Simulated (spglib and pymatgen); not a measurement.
# Ce5(C2Br)3: one structure

This cell was written in a non-standard basis with a shifted origin.

```cif
data_C12Br6Ce10
_chemical_formula_sum 'Br6 C12 Ce10'
_space_group_name_H-M_alt 'P 1'
_space_group_IT_number 1
_cell_length_a 11.29297
_cell_length_b 24.43490
_cell_length_c 22.26719
_cell_angle_alpha 145.797
_cell_angle_beta 170.363
_cell_angle_gamma 36.637
loop_
_space_group_symop_operation_xyz
  'x, y, z'
loop_
_atom_site_label
_atom_site_type_symbol
_atom_site_fract_x
_atom_site_fract_y
_atom_site_fract_z
_atom_site_occupancy
Br1 Br 0.37747 0.51014 0.50167 1
Br2 Br 0.87687 0.00954 0.66227 1
Br3 Br 0.86637 0.99904 0.30627 1
Br4 Br 0.38797 0.52064 0.85767 1
Br5 Br 0.61787 0.75054 0.40357 1
Br6 Br 0.63647 0.76914 0.76037 1
C1 C 0.34117 0.47384 0.09697 1
C2 C 0.59487 0.72754 0.01267 1
C3 C 0.40077 0.53344 0.22867 1
C4 C 0.91317 0.04584 0.06697 1
C5 C 0.15167 0.28434 0.64327 1
C6 C 0.11117 0.24384 0.86567 1
C7 C 0.14317 0.27584 0.29827 1
C8 C 0.16037 0.29304 0.98677 1
C9 C 0.09397 0.22664 0.17717 1
C10 C 0.65947 0.79214 0.15127 1
C11 C 0.85357 0.98624 0.93527 1
C12 C 0.10267 0.23534 0.52067 1
Ce1 Ce 0.52387 0.65654 0.48057 1
Ce2 Ce 0.24827 0.38094 0.53317 1
Ce3 Ce 0.02217 0.15484 0.97727 1
Ce4 Ce 0.00607 0.13874 0.63077 1
Ce5 Ce 0.02627 0.15894 0.31447 1
Ce6 Ce 0.23217 0.36484 0.18667 1
Ce7 Ce 0.22807 0.36074 0.84947 1
Ce8 Ce 0.73047 0.86314 0.68337 1
Ce9 Ce 0.48087 0.61354 0.77447 1
Ce10 Ce 0.77347 0.90614 0.38947 1
```

Reduce this cell to its standard setting and name the space group.

Monoclinic, point group 2/m, Pearson symbol mS56; the primitive cell holds 28 atoms. Sites, in one of the equivalent choices of origin:

Space group C2/m (No. 12); a = 22.2672 Å, b = 3.7811 Å, c = 16.3539 Å, α = γ = 90.00°, β = 123.71°

```
atom  site  symmetry       x       y       z
----  ----  --------  ------  ------  ------
Ce      4i         m  0.1699  0.0000  0.3789
Ce      4i         m  0.1666  0.0000  0.6009
Ce      4i         m  0.4981  0.0000  0.1033
Ce      4i         m  0.1612  0.0000  0.1463
Ce      4i         m  0.0003  0.5000  0.3950
C       4i         m  0.3716  0.0000  0.5332
C       4i         m  0.1269  0.5000  0.2264
C       4i         m  0.0370  0.0000  0.0323
C       4i         m  0.2997  0.0000  0.4840
C       4i         m  0.1990  0.5000  0.2860
C       4i         m  0.0368  0.0000  0.5245
Br      4i         m  0.3306  0.0000  0.2497
Br      4i         m  0.1691  0.5000  0.0093
Br      4i         m  0.0149  0.0000  0.7608
```

Structure: Materials Project mp-1193043, relaxed with DFT. (spglib and pymatgen; tolerance 0.01 Å.)
